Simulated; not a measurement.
A run for the program: R-MP2/aug-cc-pVTZ on CH3NO (SMILES NC=O).

Input for the program:
```yaml
crystal:
  periodic: [false, false, false]
  atoms:
    - {symbol: N, position_ang: [-0.62419764, -0.73527313, 3.55801575]}
    - {symbol: C, position_ang: [0.34040075, 0.17946393, 3.80452572]}
    - {symbol: O, position_ang: [0.96127769, 0.78213046, 2.95434026]}
    - {symbol: H, position_ang: [-0.86569879, -0.95057593, 2.60108969]}
    - {symbol: H, position_ang: [-1.10271392, -1.19928458, 4.30930742]}
    - {symbol: H, position_ang: [0.51764347, 0.33288290, 4.88445745]}
basis:
  gaussian:
    orbitals: aug-cc-pVTZ
magnetization: {spin_polarized: false}
correlation: {method: mp2, electrons: outside_noble_gas}
scf: {lower_state_search: off}
```

Program output:

```
Functional definition: HF
[...]
these checks for a lower state are left out or cut short: stability, starts, cluster_reference, orbital_swaps, neighbouring_geometries, increment
integrals: 0.36 GiB planned
1200 factors; integrals over basis functions are off by at most 1.0e-3 eV
mean field: 0.51 GiB planned
mean field evaluation 1: about -4595.5825 eV, gradient 4.1e1 eV
mean field evaluation 2: about -4595.5835 eV, gradient 4.1e1 eV
mean field evaluation 4: about -4598.8008 eV, gradient 4.2e0 eV
mean field evaluation 8: about -4598.8553 eV, gradient 4.0e-1 eV
mean field -4598.85690334 eV, -169.0048739806 hartree, gradient 4.2e-6 eV, S^2 0.000000; 0 other end points of the search recorded, 0 dependent functions left out
3 core orbitals not correlated
reference -4598.85690334 eV, -169.0048739806 hartree; 9, 9 occupied and 195, 195 virtual orbitals, 1200 factors
second order -16.75647561 eV of doubles, -0.00000000 eV of singles
Total energy: -4615.61337895 eV, -169.6206631012 hartree
Checks for a lower state left out: stability, starts, cluster_reference, orbital_swaps, neighbouring_geometries, increment
```

The calculation finished and met its thresholds.

Cost: very roughly 5 core-seconds.
